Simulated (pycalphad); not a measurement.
All values are pycalphad results on the COST 507 light-alloy database (1999) (1 atm), not direct measurements. The data set is of 1999 and partly superseded. Amounts are mole fractions of atoms.

**Question.** Compare equilibrium and Scheil-Gulliver solidification of Al-0.7328Zn-39.91Sn (wt.%).

**Answer.** Both start at the liquidus, 879 K. In full equilibrium the last liquid goes at 499 K (range 380 K), and at 480 K the alloy holds fcc + bct (Sn). With no diffusion in the solid (Scheil-Gulliver, steps of 2 K) the liquid lasts to an invariant point at 471 K (range 408 K), where the last 0.02 of it freezes; the solid then holds fcc 0.87, bct (Sn) 0.13, hcp (Zn) under 0.01.

```csv
"last step ahead of the change, T (K)",liquid left there,liquid composition there (wt.%),solids forming below it
879,1.00,"0.73 Zn, 39.9 Sn",fcc
498,0.14,"1.0 Zn, 98.5 Sn",bct (Sn) + fcc
471,0.02,"7.9 Zn, 91.8 Sn",bct (Sn) + fcc + hcp (Zn)
```
Solids once formed stay as they are in this model, so peritectic reactions do not proceed; the changes are located to one step.
